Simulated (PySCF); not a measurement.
Gas-phase reaction: GeH3F = GeH3 + F

Computed with PySCF and rigid-rotor harmonic-oscillator thermochemistry at 1 bar. † marks an energy on the PBE0/def2-TZVP geometry and frequencies. MP2 and CCSD(T) freeze the core. Open shells (unrestricted): GeH3 (multiplicity 2), F (multiplicity 2, electronic degeneracy 6); the rest are closed-shell singlets. Spin-orbit splitting is ignored; it lowers the true energy and changes the entropy of F. Ge: all electrons, no relativistic terms. GeH3: computed as isolated molecules; such fragments, hydroxides, amides, oligomers or adducts are transient or little studied in the gas. MP2 isn't extrapolated to the basis-set limit; its ΔH°(298 K) is 519.7 kJ in def2-SVP and 551.4 kJ in def2-TZVPP. CCSD(T) isn't extrapolated to the basis-set limit; its ΔH°(298 K) is 490.8 kJ in def2-SVP and 519.6 kJ in def2-TZVPP. The harmonic model lacks anharmonicity and excited electronic states, which grow with temperature; levels with a mode under 35 cm⁻¹ are left out.

ΔH° and ΔS° at 298 K: CCSD(T)/def2-TZVPP† 520 kJ, 138 J/K; HF/def2-TZVP† 370 kJ, 138 J/K; MP2/def2-TZVPP† 551 kJ, 138 J/K.

Question: With the heat capacities included, give log10 K (1 bar) at 500, 800, 1000, 1200, 1600 K from CCSD(T)/def2-TZVPP†, HF/def2-TZVP†, MP2/def2-TZVPP†.

Answer: 
```
T (K)  CCSD(T)/def2-TZVPP†  HF/def2-TZVP†  MP2/def2-TZVPP†
-----  -------------------  -------------  ---------------
500                  -47.0          -31.4            -50.3
800                  -26.6          -16.8            -28.7
1000                 -19.8          -12.0            -21.5
1200                 -15.3           -8.8            -16.6
1600                  -9.6           -4.7            -10.6
```
